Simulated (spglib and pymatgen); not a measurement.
Space group P-6m2 (No. 187); a = b = 3.6690 Å, c = 35.4174 Å, α = β = 90.00°, γ = 120.00°

```tsv
atom	site	symmetry	x	y	z
Pr	2h	3m.	0.3333	0.6667	0.3328
Pr	2g	3m.	0.0000	0.0000	0.0820
Pr	2g	3m.	0.0000	0.0000	0.4185
Pr	2g	3m.	0.0000	0.0000	0.2463
Ho	2i	3m.	0.6667	0.3333	0.1644
Ho	1f	-6m2	0.6667	0.3333	0.5000
Ho	1c	-6m2	0.3333	0.6667	0.0000
```

Problem. Generate every atomic position in the conventional cell.

Solution. 12 atoms, in fractional coordinates:

```csv
atom,x,y,z
Pr,0.3333,0.6667,0.3328
Pr,0.3333,0.6667,0.6672
Pr,0.0000,0.0000,0.0820
Pr,0.0000,0.0000,0.9180
Pr,0.0000,0.0000,0.4185
Pr,0.0000,0.0000,0.5815
Pr,0.0000,0.0000,0.2463
Pr,0.0000,0.0000,0.7537
Ho,0.6667,0.3333,0.1644
Ho,0.6667,0.3333,0.8356
Ho,0.6667,0.3333,0.5000
Ho,0.3333,0.6667,0.0000
```

Structure: Materials Project mp-1219889, relaxed with DFT. Analysis: spglib and pymatgen, 0.01 Å.
